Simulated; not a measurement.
Job for the program: U-wB97X-V/cc-pVTZ on CH6GeO (SMILES [CH3][GeH2][OH]), a point of a bond scan (R = 1.154 Å).

Input for the program:
```yaml
crystal:
  periodic: [false, false, false]
  atoms:
    - {symbol: Ge, position_ang: [-0.09613981, 0.34000027, 0.08423690]}
    - {symbol: C, position_ang: [1.65913605, -0.52982776, 0.11738673]}
    - {symbol: O, position_ang: [-1.33293582, -0.80132518, -0.55358227]}
    - {symbol: H, position_ang: [-0.14480260, 1.51236936, -0.90726251]}
    - {symbol: H, position_ang: [-0.51197680, 0.79413728, 1.50267661]}
    - {symbol: H, position_ang: [1.64843342, -1.37892708, 0.80094309]}
    - {symbol: H, position_ang: [2.42394875, 0.17363483, 0.44922250]}
    - {symbol: H, position_ang: [1.91366738, -0.88400658, -0.88097738]}
    - {symbol: H, position_ang: [-1.58636413, -1.64891301, 0.18770179]}
basis:
  gaussian:
    orbitals: cc-pVTZ
hamiltonian:
  xc: {name: wB97X-V}
magnetization: {spin_polarized: true, initial_magnetization: 0}
```

Output:

```
WARN dft: RAYON_NUM_THREADS=1 ignored (pool sized by the plan → 1); use --threads N
Functional definition: wB97X-V
integrals: 0.13 GiB planned
1098 factors; their error is unknown
integrals: 0.17 GiB planned
263 factors; integrals over basis functions are off by at most 8.4e-6 eV
mean field: 1.62 GiB planned
mean field evaluation 1: about -59690.5238 eV, gradient 3.9e1 eV
mean field evaluation 2: about -59689.3489 eV, gradient 4.5e1 eV
mean field evaluation 4: about -59696.1106 eV, gradient 1.3e0 eV
mean field evaluation 8: about -59696.2544 eV, gradient 2.8e-1 eV
mean field evaluation 16: about -59696.2545 eV, gradient 3.9e-5 eV
mean field -59696.25452815 eV, -2193.7968903349 hartree, gradient 3.9e-5 eV, S^2 0.000000; 0 other end points of the search recorded, 0 dependent functions left out
reference -59696.25452616 eV, -2193.7968902619 hartree; 26, 26 occupied and 161, 161 virtual orbitals, 1098 factors
Total energy: -59696.25452616 eV, -2193.7968902619 hartree
```

The calculation finished and met its thresholds.

Cost: very roughly 24 core-seconds.
